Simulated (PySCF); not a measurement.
Gas-phase reaction: SnH₃F + 3 F₂ → SnF₄ + 3 HF

Method: PySCF energies (xtb for GFN2) plus ideal-gas RRHO corrections (1 bar). † marks an energy on the PBE0/def2-TZVP geometry and frequencies; other levels use their own. MP2 freezes the core. All species are closed-shell singlets. Sn: scalar-relativistic def2 core potential, no spin-orbit coupling. SnH₃F: computed as isolated molecules; such fragments, hydroxides, amides, oligomers or adducts are transient or little studied in the gas. MP2 isn't extrapolated to the basis-set limit.

MP2/def2-TZVPP† gives ΔH°(298 K) = -1810 kJ.

Q: What do ωB97M-V/def2-TZVP†, GFN2-xTB, HF/def2-TZVP† give?

A: ωB97M-V/def2-TZVP†: -1679 kJ; GFN2-xTB: -1134 kJ; HF/def2-TZVP†: -1815 kJ. For scale, ΔH°(298 K) is -1810 kJ at this level, -1679 kJ at ωB97M-V/def2-TZVP†, and runs from -1815 to -1134 kJ over the 18 levels computed.
